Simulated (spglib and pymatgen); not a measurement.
Consider the following.

```yaml
crystal:
  lattice:
    - [7.78443, 0.00000, 0.00000]
    - [-3.89221, 6.74151, 0.00000]
    - [0.00000, 0.00000, 3.66848]
  atoms:
    - { symbol: Zr, position: [0.23970, 0.00000, 0.50000] }
    - { symbol: Zr, position: [0.76030, 0.76030, 0.50000] }
    - { symbol: Zr, position: [0.00000, 0.23970, 0.50000] }
    - { symbol: Zr, position: [0.59753, 0.00000, 0.00000] }
    - { symbol: Zr, position: [0.40247, 0.40247, 0.00000] }
    - { symbol: Zr, position: [0.00000, 0.59753, 0.00000] }
    - { symbol: Ni, position: [0.00000, 0.00000, 0.00000] }
    - { symbol: Sb, position: [0.33333, 0.66667, 0.50000] }
    - { symbol: Sb, position: [0.66667, 0.33333, 0.50000] }
```

Question: Find the space group, the conventional cell and the occupied Wyckoff positions.

Answer: Hexagonal, point group -6m2, Pearson symbol hP9; the primitive cell holds 9 atoms. Sites, in one of the equivalent choices of origin:

Space group P-62m (No. 189); a = b = 7.7844 Å, c = 3.6685 Å, α = β = 90.00°, γ = 120.00°

```tsv
atom	site	symmetry	x	y	z
Zr	3g	m2m	0.7603	0.7603	0.5000
Zr	3f	m2m	0.0000	0.5975	0.0000
Ni	1a	-62m	0.0000	0.0000	0.0000
Sb	2d	-6..	0.3333	0.6667	0.5000
```

Structure: Materials Project mp-1206964, relaxed with DFT. (spglib and pymatgen; tolerance 0.01 Å.)
